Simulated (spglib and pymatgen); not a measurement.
## K₂ZnH₄ structure problem

```
CELL_PARAMETERS angstrom
      7.72729     0.00000     0.00000
      0.00000     5.78023     0.00000
      0.00000     0.00000    10.18788
ATOMIC_POSITIONS crystal
  K  0.65931 0.25000 0.09157
  K  0.34069 0.75000 0.90843
  K  0.84069 0.75000 0.59157
  K  0.15931 0.25000 0.40843
  K  0.98637 0.25000 0.81267
  K  0.01363 0.75000 0.18733
  K  0.51363 0.75000 0.31267
  K  0.48637 0.25000 0.68733
  Zn 0.73565 0.25000 0.41821
  Zn 0.26435 0.75000 0.58179
  Zn 0.76435 0.75000 0.91821
  Zn 0.23565 0.25000 0.08179
  H  0.81250 0.48204 0.34570
  H  0.18750 0.51796 0.65430
  H  0.68750 0.51796 0.84570
  H  0.31250 0.48204 0.15430
  H  0.31250 0.01796 0.15430
  H  0.68750 0.98204 0.84570
  H  0.18750 0.98204 0.65430
  H  0.81250 0.01796 0.34570
  H  0.52417 0.25000 0.41231
  H  0.47583 0.75000 0.58769
  H  0.97583 0.75000 0.91231
  H  0.02417 0.25000 0.08769
  H  0.30773 0.25000 0.92906
  H  0.69227 0.75000 0.07094
  H  0.19227 0.75000 0.42906
  H  0.80773 0.25000 0.57094
```

Question: Write the same structure as an XYZ file.

Answer: 
```xyz
28
Lattice="7.7273 0.0000 0.0000 0.0000 5.7802 0.0000 0.0000 0.0000 10.1879" Properties=species:S:1:pos:R:3 pbc="T T T"
K      5.0947     1.4451     0.9329
K      2.6326     4.3352     9.2550
K      6.4963     4.3352     6.0268
K      1.2310     1.4451     4.1610
K      7.6220     1.4451     8.2794
K      0.1053     4.3352     1.9085
K      3.9690     4.3352     3.1854
K      3.7583     1.4451     7.0024
Zn     5.6846     1.4451     4.2607
Zn     2.0427     4.3352     5.9272
Zn     5.9064     4.3352     9.3546
Zn     1.8209     1.4451     0.8333
H      6.2784     2.7863     3.5220
H      1.4489     2.9939     6.6659
H      5.3125     2.9939     8.6159
H      2.4148     2.7863     1.5720
H      2.4148     0.1038     1.5720
H      5.3125     5.6764     8.6159
H      1.4489     5.6764     6.6659
H      6.2784     0.1038     3.5220
H      4.0504     1.4451     4.2006
H      3.6769     4.3352     5.9873
H      7.5405     4.3352     9.2945
H      0.1868     1.4451     0.8934
H      2.3779     1.4451     9.4652
H      5.3494     4.3352     0.7227
H      1.4857     4.3352     4.3712
H      6.2416     1.4451     5.8167
```

Structure: Materials Project mp-695998, relaxed with DFT. Analysis: spglib and pymatgen, 0.01 Å.
